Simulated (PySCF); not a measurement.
Gas-phase reaction: 3 CH3NH2 → 3 NH3 + C3H6 (cyclic)

Energies from PySCF, thermal terms from the rigid-rotor harmonic-oscillator model, ideal gas at 1 bar. † marks an energy on the PBE0/def2-TZVP geometry and frequencies; other levels use their own. MP2 and CCSD(T) freeze the core. All species are closed-shell singlets. MP2 isn't extrapolated to the basis-set limit. CCSD(T) isn't extrapolated to the basis-set limit.

MP2/def2-TZVPP† gives ΔH°(298 K) = -27 kJ.

Problem. What do CCSD(T)/def2-TZVPP†, CCSD(T)/def2-SVP†, PBE/def2-SVP give?

Solution. CCSD(T)/def2-TZVPP†: -16 kJ; CCSD(T)/def2-SVP†: 10 kJ; PBE/def2-SVP: 22 kJ. For scale, ΔH°(298 K) is -27 kJ at this level, -10 kJ at ωB97M-V/def2-TZVP†, and runs from -27 to 81 kJ over the 20 levels computed.
